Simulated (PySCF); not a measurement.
These are PySCF with r2SCAN-D4/def2-TZVP values and carry that method's errors. Gas-phase values, no solvent. One relaxed conformer stands for a flexible species; it need not be the lowest. Delta-SCF ions had no search for a lower state. Excitations are Tamm–Dancoff values on a coarser integration grid. The basis has no diffuse functions, so Rydberg states are missing or too high.

Reference species (SMILES): `B1C[SiH2]1` (neutral, multiplicity 1).

```json
{
  "vertical ionisation energy (Delta-SCF)": "9.02 eV",
  "brightest of the four lowest singlets (TDA)": "5.83 eV"
}
```

Changed species: `BC=[SiH2]`.

Predict the effect on the vertical ionisation energy (Delta-SCF) and brightest of the four lowest singlets (TDA).

the vertical ionisation energy (Delta-SCF) goes up by 0.45 eV, to 9.47 eV; the brightest of the four lowest singlets (TDA) falls by 0.83 eV, to 5.00 eV.
